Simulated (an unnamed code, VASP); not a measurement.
**PbI in two plane-wave programs**

Aim: how closely do two programs agree when they are given the same cell, functional and k mesh? The cell is invented: other elements were put on sites of a known structure type. It may not be a known or stable phase. The cell comes out of the VASP series on this material, whose earlier steps may have relaxed, scaled or displaced it; both programs get it as it stands.

Program: the unnamed code. Level of theory: plane waves, with VASP 6.6.1 beside it; relaxation of cell and atoms at PBE. Results are calculated unless marked as measured.

### 1. Starting point

It takes space group P-6m2 (No. 187, hexagonal). Conventional cell: a = 4.054 Å, b = 4.054 Å, c = 5.101 Å, α = 90.00°, β = 90.00°, γ = 120.00°. Nearest to Pb lie 6 I at 3.46 Å. I has 6 Pb at 3.46 Å nearest. Farther neighbours and most contacts between anions are not listed.

### 2. The unnamed code: relaxation of cell and atoms, PBE

The unnamed code runs on its default PAW (the set named soft_2) files.

The relaxed volume is the usual yardstick between codes: its relative difference is about their pressure difference at one cell divided by the bulk modulus.

input.yaml reads:

```yaml
crystal:
  lattice:
    - [4.0543848719, -2.0e-10, 0.0]
    - [-2.0271924312, 3.5112002911, 0.0]
    - [0.0, 0.0, 5.1009221053]
  atoms:
    - { symbol: Pb, position: [0.33333333, 0.66666667, 0.5] }
    - { symbol: I, position: [0.0, 0.0, 0.0] }
hamiltonian:
  xc: pbe
  pseudopotentials: { kind: paw }
kpoints:
  mp_grid: { grid: [6, 6, 4] }
scf:
  occupations: { method: fermi_dirac, width: 0.05 }
relax:
  f_tol: 0.01
  max_steps: 60
  cell: { stress_tol: 0.05 }
output:
  forces: true
  stress: true
  write_density: true
  write_potential: true
  elf: true
  volumetric_format: npy
```

The run is started by

```sh
dft run input.yaml --threads 4 --pin off --max-ram 9216MiB --backend cpu --events-out ev --progress --plain --runs-dir out
```

Numbers of over 12 decimals in the logs are rounded to 6 here.

The program printed:

```text
Warning: the atoms were moved onto the symmetric positions of the space group found under crystal.symmetry.tolerance 1.0e-5 (fractional; no operation is sought that the atoms, as they stand in a round, miss by more than twice it, and no atom is moved by as much as it), and the run uses the moved positions. Before a round's move an operation carried an atom to 2.03e-8 Å from where it should land, the largest such dist [...]
Engine: dft, aarch64-unknown-linux-gnu
Pseudopotentials: kind: paw
Pseudopotential: Pb, paw, valence charge 14, recommended cutoff 420 eV (normal), Pb.paw
Pseudopotential: I, paw, valence charge 17, recommended cutoff 420 eV (normal), I.paw
Functional definition: PBE
  parameter kappa = 0.804
  parameter beta = 0.066725
  exchange = pbe_x(kappa = kappa, mu = beta*pi^2/3)
  correlation = pbe_c(beta = beta)
Crystal: 2 atoms, lattice volume = 72.615 Å³
Basis set: ecut = 420 eV, 1409 PW (Γ), exchange–correlation on 60×60×72 points (8 copies of the dense FFT grid, shifted against one another)
Bands: 20, of which v1, the nominal top of the filled ones, is band 16 counted from 1 (15 counted from 0)
Symmetry: 12 space group operations
Space group: P-6m2 (ITA 187), of the structure as read, at distance tolerance 4.2e-5 Å
k-points: 21 of 144 (time reversal used)
Non-local potential: Pb, projectors of the file, l = 0: 2, l = 1: 2, l = 2: 2, l = 3: 2
Non-local potential: I, projectors of the file, l = 0: 2, l = 1: 2, l = 2: 2, l = 3: 2
PAW form: soft (Blöchl's): semilocal exchange-correlation on the pseudo side does not see the compensation charge
PAW one-centre angular grid: Pb, 590 points (default); XC on 64 Gauss nodes
PAW one-centre angular grid: I, 590 points (default); XC on 64 Gauss nodes
Initial density: superposition of atomic densities (neutral atoms: chi_scale 0, normalization atom), corrected by the library's trained network
Initial wavefunctions: pseudopotential atomic-orbital guess
Functional: x = pbe(κ = 0.804, μ = 0.219515), c = pbe(β = 0.066725)
SCF iter   1: F=—  HF=-19419.746720 eV  |F-HF|=—  |Δ(HF+E_count)|=         —  Δρ=2.66e-3  dr2=1.90e-2  ethr=1.77e-3  ⟨swp⟩=7.2  Hψ=2305  notcnv=0
preconditioner: auto → Resta (q_TF=auto, 2.367 Å⁻¹)  ε∞=2.8  [insulator: Δε(μ)=0.575 eV  Ē_g=15.064 eV  σ=0.050 eV  W_gap=0.63  n_scr=20 (ndim 8)  ℏωp=20.0 eV  f_vac=0.002  D(μ)=2.09/eV (n_scr^D=20)  ε∞_Penn≈2.8]
SCF iter   2: F=—  HF=-19419.740537 eV  |F-HF|=—  |Δ(HF+E_count)|=   6.18e-3  Δρ=1.02e-3  dr2=2.37e-3  ethr=6.14e-5  ⟨swp⟩=3.0  Hψ=962  notcnv=0  defer=2
SCF iter   3: F=—  HF=-19419.739952 eV  |F-HF|=—  |Δ(HF+E_count)|=   5.86e-4  Δρ=3.75e-4  dr2=1.63e-4  ethr=7.64e-6  ⟨swp⟩=2.4  Hψ=599  notcnv=0  defer=2
SCF iter   4: F=—  HF=-19419.739966 eV  |F-HF|=—  |Δ(HF+E_count)|=   1.42e-5  Δρ=1.42e-4  dr2=1.83e-5  ethr=5.27e-7  ⟨swp⟩=2.0  Hψ=483  notcnv=0  defer=2
SCF iter   5: F=—  HF=-19419.739980 eV  |F-HF|=—  |Δ(HF+E_count)|=   1.40e-5  Δρ=2.43e-5  dr2=4.37e-7  ethr=5.91e-8  ⟨swp⟩=2.0  Hψ=524  notcnv=0  defer=2
SCF iter   6: F=-19419.739980 eV  HF=-19419.739980 eV  |F-HF|=1.98e-8  |Δ(HF+E_count)|=   3.00e-7  Δρ=4.42e-6  dr2=1.24e-8  ethr=3.23e-10  ⟨swp⟩=9.4  Hψ=2771  notcnv=0
SCF 1 converged in 6 iterations: F = -19419.739980 eV  dr2 = 1.24e-8
  greatest PAW one-centre occupation: 0.999 electrons in one spin orbital (limit 2), on the I atom at site 1 (counted from 0), in its partial waves of l = 2
relax step   1: F+E_penalty+E_count = -19419.73998014 eV  Δ(F+E_penalty+E_count) = +0.000e0 eV  max|allowed force component| = 1.041e-17 eV/Å  Δτ_max = 0.0000 Å  P = -0.049 GPa  Ω = 72.615 Å³  (6 SCF iters, dr2 threshold 1.00e-7 eV, accepted)
[...]
relax step   2: F+E_penalty+E_count = -19419.74066318 eV  Δ(F+E_penalty+E_count) = -6.830e-4 eV  max|allowed force component| = 1.388e-17 eV/Å  Δτ_max = 0.0000 Å  P = -0.069 GPa  Ω = 72.511 Å³  energy of the carried Pulay correction = +1.170e-5 eV  (4 SCF iters, dr2 threshold 1.48e-7 eV, accepted)
[...]
relax step   3: F+E_penalty+E_count = -19419.74094024 eV  Δ(F+E_penalty+E_count) = -2.771e-4 eV  max|allowed force component| = 2.429e-17 eV/Å  Δτ_max = 0.0000 Å  P = +0.004 GPa  Ω = 72.192 Å³  energy of the carried Pulay correction = +5.004e-5 eV  (4 SCF iters, dr2 threshold 4.36e-8 eV, accepted)
[...]
relax step   4: F+E_penalty+E_count = -19419.74087684 eV  Δ(F+E_penalty+E_count) = +6.340e-5 eV  max|allowed force component| = 1.966e-17 eV/Å  Δτ_max = 0.0000 Å  P = +0.004 GPa  Ω = 72.192 Å³  stress off target by 6.08e-3 GPa  SCF on the basis re-selected at this cell (its energy is not comparable with the rows above)  (5 SCF iters)
basis re-selected at this cell: Δ(F+E_penalty+E_count) = +6.340e-5 eV, ΔP = +0.000 GPa vs the last step (what re-selecting the basis moved, of the pressure what is left beyond the Pulay correction that the steps carried, after the strain that the cell walked since its last selection, with what the two solves' SCF thresholds leave and, on support functions, any second-order correction that the steps lacked; it is no measure of the basis error at this ecutwfc). The dense FFT grid was sized anew with the basis: this SCF ran on 27×27×36 points, the steps before it on 30×30×36, so part of this shift can come from that change (see relax.cell in the input reference). [rest of the remark cut]
SCF converged after 5 iterations
Free energy (F): -19419.740877 eV
Harris-Foulkes:  -19419.740877 eV  (|F-HF|=3.27e-11)
Internal energy: -19419.725235 eV  (E = F + TS)
E sigma→0 (E₀):  -19419.733056 eV
Entropy (-TS):   -0.015642 eV (-7.821 meV/atom)
Fermi energy:    8.374216 eV
--- Per-component energies (eV) ---
  E_band       = -427.830335
  E_kinetic    = 475.083404
  E_local      = -2979.157848  (includes V_loc(G=0)·N_el)
  E_nonlocal   = 258.364479
  E_hartree    = 1412.707056
  E_xc         = -348.344629
  E_vxc        = -260.250624  (∫ρ·V_xc dr)
  E_paw        = -15219.511954  (= ΣΔE_a)
  E_vpaw       = -747.283888  (= ΣTr[D̂ρ^β])
  E_aug_tail   = 0.000017  (compensation charges beyond the density's cutoff)
  E_ewald      = -3018.865760
  E_smearing   = -0.015642  (= −TS)
  E_closure    = 0.000000  (closes the sum)
  Σ components = -19419.740877   (vs F -19419.740877, Δ=0.00e0)
--- Forces (eV/Å), atoms counted from 1 ---
  atom   1  Pb     0.00000000     0.00000000     0.00000000
  atom   2  I      0.00000000    -0.00000000     0.00000000
  max |Σ_I F_I| component: 1.62e-17 eV/Å
--- Stress (GPa, compression-positive) ---
        0.006082      -0.000000      -0.000000
       -0.000000       0.006082       0.000000
       -0.000000       0.000000       0.000744
  P = ⅓ Tr σ = 0.0043 GPa (0.043 kbar)
--- Band table (eV; the first three rows and the last of 21) ---
  k-point 0: bands = [... 12 lower, 3.9178, 6.9105, 6.9105, 11.9322, 11.9322, 12.4850, 12.7139, 15.0094]
  k-point 1: bands = [... 12 lower, 5.1943, 6.9763, 6.9763, 10.8505, 11.9041, 11.9041, 13.4128, 15.5257]
  k-point 2: bands = [... 12 lower, 6.8437, 7.0452, 7.0452, 9.1290, 11.8583, 11.8583, 14.4612, 15.8578]
  k-point 20: bands = [... 12 lower, 4.0852, 4.1574, 4.8777, 7.2271, 11.1048, 12.0994, 15.9486, 16.9370]
--- Relaxed structure (3 steps of the walk, 3 accepted, 1 SCFs on fresh bases) ---
  F+E_penalty+E_count = -19419.74087684 eV   max|allowed force component| = 1.966e-17 eV/Å   (the final SCF, on the basis selected at the relaxed cell)
  cell:  # Å, volume = 72.1918 Å³
    - [4.029180, -2.8247435665954775e-9, 0]
    - [-2.014590, 3.489372, 0]
    - [0, 0, 5.134804]
  atoms:
    - { symbol: Pb, position: [0.333333, 0.666667, 0.500000] }
    - { symbol: I, position: [-1.8503717008154225e-17, -9.251858607474687e-18, 0] }
```

Wall time 3.6 s (4 threads of Arm Neoverse V2, shared host); peak memory 0.4 GiB; 12 s of CPU time.

### 3. VASP: relaxation of cell and atoms, PBE

The same cell, functional, mesh and smearing now go to VASP, with its own data sets and cutoff.

Lines of VASP's logs that name or quote its potential files are left out.

INCAR reads:

```
SYSTEM = PbI
PREC = Accurate
ENCUT = 400
EDIFF = 1E-06
NELM = 100
ISMEAR = -1
SIGMA = 0.05
LREAL = .FALSE.
ALGO = Normal
GGA = PE
LORBIT = 11
LWAVE = .FALSE.
LCHARG = .FALSE.
IBRION = 2
NSW = 60
ISIF = 3
EDIFFG = -0.01
```

POSCAR reads:

```
PbI
1.0
    4.0543848719     -0.0000000002      0.0000000000
   -2.0271924312      3.5112002911      0.0000000000
    0.0000000000      0.0000000000      5.1009221053
Pb I
1 1
Direct
    0.3333333300      0.6666666700      0.5000000000
    0.0000000000      0.0000000000      0.0000000000
```

KPOINTS reads:

```
Automatic mesh
0
Gamma
6 6 4
0 0 0
```

Potentials, in the order of the species: Pb_d and I (PBE family, release 64).

The run is started by

```sh
mpirun -np 1 vasp_std
```

The program printed:

```text
[banner, memory and clock lines left out]
running    1 mpi-ranks, on    1 nodes
 distrk:  each k-point on    1 cores,    1 groups
 distr:  one band on    1 cores,    1 groups

 POSCAR found type information on POSCAR PbI
 POSCAR found :  2 types and       2 ions
 LDA part: xc-table for (Slater+PW92), standard interpolation
 POSCAR, INCAR and KPOINTS ok, starting setup
 FFT: planning ... GRIDC
 FFT: planning ... GRID_SOFT
 FFT: planning ... GRID
 WAVECAR not read
 entering main loop
       N       E                     dE             d eps       ncg     rms          rms(c)
DAV:   1     0.150769478155E+03    0.15077E+03   -0.81504E+03   588   0.115E+03
DAV:   2     0.688468303195E+01   -0.14388E+03   -0.14184E+03   630   0.316E+02
DAV:   3    -0.529199565133E+01   -0.12177E+02   -0.11989E+02   768   0.963E+01
DAV:   4    -0.557444574460E+01   -0.28245E+00   -0.28227E+00   716   0.195E+01
DAV:   5    -0.558401892887E+01   -0.95732E-02   -0.95730E-02   810   0.304E+00    0.412E+00
DAV:   6    -0.550593981581E+01    0.78079E-01   -0.16836E-01   814   0.347E+00    0.251E+00
DAV:   7    -0.550048875537E+01    0.54511E-02   -0.93049E-02   752   0.205E+00    0.553E-01
DAV:   8    -0.549983929303E+01    0.64946E-03   -0.16535E-02   714   0.126E+00    0.145E-01
DAV:   9    -0.549995655746E+01   -0.11726E-03   -0.27906E-03   732   0.490E-01    0.423E-02
DAV:  10    -0.549982527824E+01    0.13128E-03   -0.50863E-04   722   0.231E-01    0.156E-02
DAV:  11    -0.549982771064E+01   -0.24324E-05   -0.80644E-05   704   0.741E-02    0.216E-02
DAV:  12    -0.549982712946E+01    0.58119E-06   -0.48523E-06   690   0.194E-02
   1 F= -.54998271E+01 E0= -.54921747E+01  d E =-.549983E+01
[...]
2 F= -.55004422E+01 E0= -.54927421E+01  d E =-.615064E-03
[...]
3 F= -.55007688E+01 E0= -.54929948E+01  d E =-.941676E-03
[...]
4 F= -.55007691E+01 E0= -.54929904E+01  d E =-.942018E-03
[...]
5 F= -.55007644E+01 E0= -.54929763E+01  d E =-.937221E-03
[...]
6 F= -.55007907E+01 E0= -.54929645E+01  d E =-.263063E-04
 trial-energy change:   -0.000026  1 .order   -0.000036   -0.000119    0.000048
 step:   0.8388(harm=  0.9406)  dis= 0.00000  next Energy=    -5.500800 (dE=-0.354E-04)
 bond charge predicted
       N       E                     dE             d eps       ncg     rms          rms(c)
DAV:   1    -0.550097458479E+01   -0.18379E-03   -0.63701E-03   702   0.123E+00    0.722E-02
DAV:   2    -0.550083026543E+01    0.14432E-03   -0.30510E-04   732   0.278E-01    0.295E-02
DAV:   3    -0.550079917546E+01    0.31090E-04   -0.10671E-04   720   0.160E-01    0.928E-03
DAV:   4    -0.550079927564E+01   -0.10018E-06   -0.25540E-06   584   0.138E-02
   7 F= -.55007993E+01 E0= -.54929872E+01  d E =-.349249E-04
 curvature:  -0.49 expect dE=-0.599E-05 dE for cont linesearch -0.291E-05
 trial: gam= 0.00000 g(F)=  0.176E-43 g(S)=  0.123E-04 ort =-0.245E-04 (trialstep = 0.122E+01)
 search vector abs. value=  0.123E-04
 reached required accuracy - stopping structural energy minimisation
```

From OUTCAR (step 3):

```text
ion  position               nearest neighbor table
   1  0.333  0.667  0.500-   2 3.46   2 3.46   2 3.46   2 3.46   2 3.46   2 3.46
   2  0.000  0.000  0.000-   1 3.46   1 3.46   1 3.46   1 3.46   1 3.46   1 3.46

  LATTYP: Found a hexagonal cell.
 ALAT       =     4.0543848719
 C/A-ratio  =     1.2581247875

 Subroutine GETGRP returns: Found 12 space group operations
 (whereof 12 operations were pure point group operations)

The static configuration has the point symmetry D_3h.

 Found     21 irreducible k-points:

   k-points           NKPTS =     21   k-points in BZ     NKDIM =     21   number of bands    NBANDS=     14

   dimension x,y,z NGX =    28 NGY =   28 NGZ =   36
   dimension x,y,z NGXF=    56 NGYF=   56 NGZF=   72

   ENCUT  =  400.0 eV  29.40 Ry    5.42 a.u.   6.61  6.61  8.32*2*pi/ulx,y,z

   NELECT =      21.0000    total number of electrons

 k-points in reciprocal lattice and weights: Automatic mesh
   0.00000000  0.00000000  0.00000000       0.007
   0.16666667 -0.00000000  0.00000000       0.042
   0.33333333  0.00000000  0.00000000       0.042
   0.50000000 -0.00000000  0.00000000       0.021
   0.16666667  0.16666667  0.00000000       0.042
   0.33333333  0.16666667  0.00000000       0.083
   0.33333333  0.33333333  0.00000000       0.014
   0.00000000  0.00000000  0.25000000       0.014
   0.16666667 -0.00000000  0.25000000       0.083
[...]
0.33333333  0.16666667  0.50000000       0.083
   0.33333333  0.33333333  0.50000000       0.014

 average (electrostatic) potential at core
       1 -92.3935       2 -90.9016

 E-fermi :   5.4650

 k-point     1 :       0.0000    0.0000    0.0000
  band No.  band energies     occupation
    ...
      6      -8.1556      2.00000
      7      -2.8613      2.00000
      8       1.0013      2.00000
      9       4.0077      2.00000
     10       4.0077      2.00000
     11       9.0304      0.00000
     12       9.0304      0.00000
     13       9.5862      0.00000
     14       9.7946      0.00000

 k-point     2 :       0.1667   -0.0000    0.0000
  band No.  band energies     occupation
    ...
      6      -7.9878      2.00000
      7      -2.7982      2.00000
      8       1.2746      2.00000
      9       3.1996      2.00000
     10       3.7256      2.00000
     11       7.3211      0.00000
     12       8.7288      0.00000
     13       9.0371      0.00000
     14      10.6290      0.00000

 k-point     3 :       0.3333    0.0000    0.0000
  band No.  band energies     occupation
    ...
      7      -2.7446      2.00000
      8       1.9647      2.00000
      9       2.1530      2.00000
     10       3.2531      2.00000
     11       5.3484      1.82292
     12       7.1737      0.00000
     13       8.7991      0.00000
     14       9.9421      0.00000

  Total        0.0097696      0.0097696     -0.0178350      0.0000000     -0.0000000      0.0000000
  in kB        0.2172435      0.2172435     -0.3965923      0.0000000     -0.0000000      0.0000000
  external PRESSURE =       0.0126316 kB  Pullay stress =       0.0000000 kB

  energy-cutoff  :      400.00
  volume of cell :       72.05
      direct lattice vectors                 reciprocal lattice vectors
     4.025732018 -0.000000000 -0.000000000     0.248402029  0.143414978 -0.000000000
    -2.012866004  3.486386192  0.000000000     0.000000000  0.286829957  0.000000000
     0.000000000 -0.000000000  5.133560325     0.000000000 -0.000000000  0.194796581

 POSITION                                       TOTAL-FORCE (eV/Angst)
 -----------------------------------------------------------------------------------
     -0.00000      2.32426      2.56678         0.000000     -0.000000      0.000000
     -0.00000      0.00000      0.00000        -0.000000      0.000000     -0.000000
 -----------------------------------------------------------------------------------
    total drift:                                0.000017     -0.000010      0.000000

  FREE ENERGIE OF THE ION-ELECTRON SYSTEM (eV)
  ---------------------------------------------------
  free  energy   TOTEN  =        -5.5007992756 eV

  energy  without entropy=       -5.4851750822  energy(sigma->0) =       -5.49298718

 reached required accuracy - stopping structural energy minimisation

 total charge
# of ion       s       p       d       tot
------------------------------------------
    1        1.449   0.546   9.818  11.812
    2        1.527   2.733   0.020   4.280
--------------------------------------------------
tot          2.976   3.278   9.838  16.092

[... 3 further parts left out ...]
```

CONTCAR:

```
PbI
   1.00000000000000
     4.0257320179827181   -0.0000000002359707   -0.0000000000000000
    -2.0128660043073032    3.4863861918362020    0.0000000000000000
     0.0000000000000000   -0.0000000000000000    5.1335603252915609
  Pb              I
     1     1
Direct
     0.3333333300000021    0.6666666699999979    0.5000000000000000
     0.0000000000000000    0.0000000000000000    0.0000000000000000
```

### 4. Differences

Known differences besides the PAW data sets themselves: both relaxations stop at a tolerance, which leaves soft axes loose, and VASP keeps its plane-wave basis; the data sets hold 31 valence electrons in the unnamed code (default PAW (the set named soft_2) files) and 21 in VASP; the cutoff is 420 eV in the unnamed code and 400 eV in VASP; VASP leaves aspherical gradient terms in its spheres out (LASPH is not set), the unnamed code keeps them; the unnamed code adds a Pulay correction to the stress that steers its cell, VASP none. Total energies have different zeros and are not compared.

The two programs side by side:

```
                                         quantity  unnamed  VASP  difference
                                      volume (Å³)   72.19  72.05     +0.20 %
edge a after relaxation, in the typed setting (Å)   4.029  4.026     +0.09 %
edge c after relaxation, in the typed setting (Å)   5.135  5.134     +0.02 %
```

The walks stopped with 0.00 GPa left in the unnamed code and 0.00 GPa in VASP; each walk ends within a tolerance, so the volume difference is uncertain by about these residues over the bulk modulus, most in soft cells.

### 5. What came out

| Quantity | Value |
| --- | --- |
| difference in volume (relaxation of cell and atoms, PBE) | 0.20 % |

**Reading.** The difference in volume is 0.20 % (relaxation of cell and atoms, PBE), within the 1.2 % picked in this series as the mark of a large difference, as far as the stopping tolerances let one tell. Differences of this kind measure data sets and numerical settings, not the functional's error against experiment.

[Lines on the potential files, build, host, timing and source positions are cut from VASP's logs without a mark.]

[Logs are printed without paths, hosts, clocks, repeated set-up lines and the standing remarks that a program may print on its own settings, such as how far it seeks lower states.]

[Hosts, paths, dates, database ids (printed as entryN), source tags and the programs' standing remarks are cut or masked in the printed files.]
